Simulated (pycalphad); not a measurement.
An equivalent pycalphad script:

```python
from pycalphad import Database, equilibrium, calculate, variables as v
import numpy as np
db = Database('COST507.tdb')
comps = ['CU', 'NI', 'VA']
phases = ['FCC_A1', 'LIQUID']
eq = equilibrium(db, comps, phases, {v.X('NI'): 0.0022, v.T: np.arange(1950, 499, -50), v.P: 101325, v.N: 1}, output=['HM', 'SM'])
```

CALPHAD calculation (pycalphad, COST 507 light-alloy database (1999)), 1 atm. The data set is of 1999 and partly superseded. Amounts are mole fractions of atoms. Diffusion is slow at the low end, where real alloys seldom reach equilibrium.

Results at three of the temperatures:

```
T = 1500.00 K, P = 101325 Pa, N = 1 mol of atoms
G = -83614 J/mol, H = 47065 J/mol, S = 87.12 J/(mol K)  (SER reference)
chemical potentials (J/mol): Cu -83485, Ni -142251
phase             fraction      x(Cu)      x(Ni)
LIQUID              1.0000     0.9978     0.0022
```

```
T = 850.00 K, P = 101325 Pa, N = 1 mol of atoms
G = -36969 J/mol, H = 14628 J/mol, S = 60.70 J/(mol K)  (SER reference)
chemical potentials (J/mol): Cu -36899, Ni -68704
phase             fraction      x(Cu)      x(Ni)
FCC_A1              1.0000     0.9978     0.0022
```

```
T = 650.00 K, P = 101325 Pa, N = 1 mol of atoms
G = -25536 J/mol, H = 9133 J/mol, S = 53.34 J/(mol K)  (SER reference)
chemical potentials (J/mol): Cu -25487, Ni -47863
phase             fraction      x(Cu)      x(Ni)
FCC_A1              1.0000     0.9978     0.0022
```

Changes of the phase set, refined by bisection:

```
T (°C)  phases above  phases below
------  ------------  ------------
1086.0        liquid  fcc + liquid
1085.5  fcc + liquid           fcc
```

FCC_A1 is fcc.
